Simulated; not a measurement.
DFT, PBE, plane waves, the program's default PAW files: ErSi (from the phase in space group 63, mp-378), 4 atoms, spin-polarised from a ferromagnetic start (3 μB on Er). Basis and mesh were picked for this test and aren't claimed converged.

```
Item                                                                  Value
---------------------------------------  ----------------------------------
cell                                     5.62, 5.62, 3.79 Å; 90, 90, 135.9°
task                                                           single point
k mesh                                                                6×6×6
hamiltonian.xc                                                          pbe
kind of files                                                           paw
scf.occupations.method                                          fermi_dirac
scf.occupations.width                                               0.05 eV
output.forces                                                          true
magnetization.spin_polarized                                           true
binding of workers (--pin)                                              off
k-point pools (--kpoint-pools)                                            1
memory maximum (--max-ram)                                             8GiB
accuracy                                                   medium (default)
basis.precision                                              auto (default)
basis.xc_grid                                                   2 (default)
scf.mixing.algorithm                                         auto (default)
scf.mixing.preconditioner                                    auto (default)
scf.convergence.dr2_threshold                               1e-07 (default)
scf.lower_state_search                                      light (default)
k-points after symmetry (for each spin)                                  68
bands at the start                                                       35
electrons                                                                52
plane waves at Γ                                                       1647
cutoff (eV)                                                             420
FFT grid                                                           40×40×27
symmetry operations                                                       4
```

One run each.

All on 4 threads. Base settings, kept where nothing else is said: scf.eigensolver.kind = auto (default), scf.eigensolver.mixed_precision = false (default), scf.eigensolver.cushion = auto (default), scf.eigensolver.full_accuracy = false (default), scf.algorithm = auto (default) (scf.eigensolver.max_subspace_factor, scf.eigensolver.real_solve not set). The settings tried:
- scf.eigensolver.mixed_precision = true
- scf.eigensolver.kind = davidson
- scf.eigensolver.full_accuracy = true
- the base settings
- scf.eigensolver.real_solve = false
- scf.algorithm = density_mixing
- scf.eigensolver.kind = davidson, scf.eigensolver.max_subspace_factor = 6
- scf.eigensolver.kind = davidson, scf.eigensolver.mixed_precision = true
- scf.eigensolver.kind = davidson, scf.eigensolver.max_subspace_factor = 2
- scf.eigensolver.kind = davidson, scf.eigensolver.cushion = true
- scf.algorithm = direct_min

**Question.** Name the extremes by applications of H to a band: fewest, most, and any that don't converge.

**Answer.** Fewest applications of H to a band, with those close behind: the base settings (510535); scf.algorithm = density_mixing (510535); scf.eigensolver.real_solve = false (521153). Most among those that reach the base run's result: scf.eigensolver.full_accuracy = true (1206826). All converged.

| setting | applications of H to a band | SCF iterations (all cycles of the run, searches included) | end |
|---|---|---|---|
| the base settings | 510535 | 42 | converged |
| scf.algorithm = density_mixing | 510535 | 42 | converged |
| scf.eigensolver.real_solve = false | 521153 | 43 | converged |
| scf.eigensolver.kind = davidson, scf.eigensolver.cushion = true | 577284 | 40 | converged |
| scf.eigensolver.kind = davidson, scf.eigensolver.mixed_precision = true | 592510 | 37 | converged |
| scf.eigensolver.mixed_precision = true | 592510 | 37 | converged |
| scf.eigensolver.kind = davidson | 627623 | 42 | converged |
| scf.eigensolver.kind = davidson, scf.eigensolver.max_subspace_factor = 6 | 628101 | 42 | converged |
| scf.eigensolver.kind = davidson, scf.eigensolver.max_subspace_factor = 2 | 875677 | 43 | converged |
| scf.algorithm = direct_min | 1054898 | 36 | converged |
| scf.eigensolver.full_accuracy = true | 1206826 | 42 | converged |

An iteration's cost differs between solvers, so these counts don't give the time.

Keys are those of the program.
